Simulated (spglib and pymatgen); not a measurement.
A powder of Zn2Ag is hexagonal.

Simulated powder pattern, Mo Kα, λ = 0.71073 Å (kinematic, ideal powder, no thermal factors, no anomalous dispersion; the 18 strongest lines at most, above 1 %, up to 2θ = 45°):

```json
[
 {"2θ (°)": "16.04", "I/Imax (%)": "44"},
 {"2θ (°)": "17.84", "I/Imax (%)": "78"},
 {"2θ (°)": "18.54", "I/Imax (%)": "13"},
 {"2θ (°)": "19.01", "I/Imax (%)": "100"},
 {"2θ (°)": "19.23", "I/Imax (%)": "71"},
 {"2θ (°)": "20.35", "I/Imax (%)": "13"},
 {"2θ (°)": "21.17", "I/Imax (%)": "7.8"},
 {"2θ (°)": "27.97", "I/Imax (%)": "8.6"},
 {"2θ (°)": "29.06", "I/Imax (%)": "32"},
 {"2θ (°)": "29.81", "I/Imax (%)": "26"},
 {"2θ (°)": "31.72", "I/Imax (%)": "30"},
 {"2θ (°)": "32.40", "I/Imax (%)": "27"},
 {"2θ (°)": "36.12", "I/Imax (%)": "9.3"},
 {"2θ (°)": "37.23", "I/Imax (%)": "15"},
 {"2θ (°)": "37.95", "I/Imax (%)": "7.8"},
 {"2θ (°)": "38.56", "I/Imax (%)": "9.1"},
 {"2θ (°)": "44.08", "I/Imax (%)": "9.6"},
 {"2θ (°)": "44.61", "I/Imax (%)": "12"}
]
```

Question: Index the lines and give the lattice centring and cell parameters.

Answer: Centring P, a = b = 5.0947 Å, c = 8.0484 Å, α = β = 90.00°, γ = 120.00°. Lines: 16.04° (1 1 -2 0), 17.84° (1 0 -1 3), 18.54° (2 0 -2 0), 19.01° (1 1 -2 2), 19.23° (2 0 -2 1), 20.35° (0004), 21.17° (2 0 -2 2), 27.97° (3 0 -3 0), 29.06° (2 1 -3 3), 29.81° (3 0 -3 2), 31.72° (2 0 -2 5), 32.40° (2 2 -4 0), 36.12° (2 0 -2 6), 37.23° (3 1 -4 3), 37.95° (4 0 -4 1), 38.56° (2 2 -4 4), 44.08° (3 2 -5 3), 44.61° (4 1 -5 2). The structure behind the pattern has space group P6₃/mmc (No. 194); the lines alone need not fix it.

Structure: Materials Project mp-1093999, relaxed with DFT. Analysis: spglib and pymatgen, 0.01 Å.
